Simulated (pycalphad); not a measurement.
Computed with pycalphad from the COST 507 light-alloy database (1999), at 1 atm. The database dates from 1999; later assessments differ in places, in temperatures and in the compounds included. Amounts are mole fractions of atoms.

**Question.** Give the equilibrium state of Al-2.494Zn-25.08Sn (wt.%) at 460 K.

**Answer.** fcc, fraction 0.927, with 3.3 Zn, 0.01 Sn wt.%; bct (Sn), fraction 0.073, with 0.11 Zn, 99.76 Sn wt.%.

**Question.** Give the equilibrium state of Al-2.494Zn-25.08Sn (wt.%) at 780 K.

**Answer.** fcc, fraction 0.894, with 2.4 Zn, 0.55 Sn wt.%; liquid, fraction 0.106, with 2.6 Zn, 88.6 Sn wt.%.
